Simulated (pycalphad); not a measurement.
Source of the numbers: pycalphad with the COST 507 light-alloy database (1999); pressure 1 atm. The data set is of 1999 and partly superseded. Amounts are mole fractions of atoms. Diffusion is slow at the low end, where real alloys seldom reach equilibrium.

### Question
Give the equilibrium state of Cr-24.05Al (at.%) at 500 K.

### Answer
```
T = 500.00 K, P = 101325 Pa, N = 1 mol of atoms
G = -23438 J/mol, H = -2968 J/mol, S = 40.94 J/(mol K)  (SER reference)
chemical potentials (J/mol): Cr -15941, Al -47113
phase             fraction      x(Cr)      x(Al)
BCC_A2              0.6674     0.8058     0.1942
ALCR2               0.3326     0.6667     0.3333
```

### Question
Give the equilibrium state of Cr-24.05Al (at.%) at 2000 K.

### Answer
bcc, fraction 0.900, with 23.0 Al at.%; liquid, fraction 0.100, with 33.5 Al at.%.

Database names, with the compositions (at.%) that they take in these runs: ALCR2: Cr 67 Al 33. BCC_A2 is bcc.
